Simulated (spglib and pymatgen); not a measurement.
**NbFeF6 in R-3**

Space group R-3, hexagonal axes (No. 148); a = b = 5.4997 Å, c = 14.3440 Å, α = β = 90.00°, γ = 120.00°

| atom | site | symmetry | x | y | z |
|---|---|---|---|---|---|
| Nb | 3b | -3. | 0.0000 | 0.0000 | 0.5000 |
| Fe | 3a | -3. | 0.0000 | 0.0000 | 0.0000 |
| F | 18f | 1 | 0.0071 | 0.4163 | 0.2489 |

In the conventional cell, repeated periodically, the Nb atom at (0.0000, 0.0000, 0.5000) of the first cell is removed; no atom relaxes.

Question: Which space group has the crystal after this change?

Answer: Trigonal, point group -3 (order 6, from 6), Pearson symbol hP23. Geometry alone; nothing is said of energy. Sites in one of the equivalent settings:

Space group P-3 (No. 147); a = b = 5.4997 Å, c = 14.3440 Å, α = β = 90.00°, γ = 120.00°

| atom | site | symmetry | x | y | z |
|---|---|---|---|---|---|
| Nb | 2d | 3.. | 0.3333 | 0.6667 | 0.1667 |
| Fe | 1a | -3.. | 0.0000 | 0.0000 | 0.0000 |
| F | 6g | 1 | 0.0071 | 0.4163 | 0.2489 |
| F | 6g | 1 | 0.2574 | 0.3404 | 0.0844 |
| Fe | 2d | 3.. | 0.6667 | 0.3333 | 0.3333 |
| F | 6g | 1 | 0.0759 | 0.3262 | 0.5823 |

The structure is the DFT-relaxed one (GGA, GGA+U or r2SCAN) of Materials Project entry mp-541138. By spglib and pymatgen, symprec 0.01 Å.
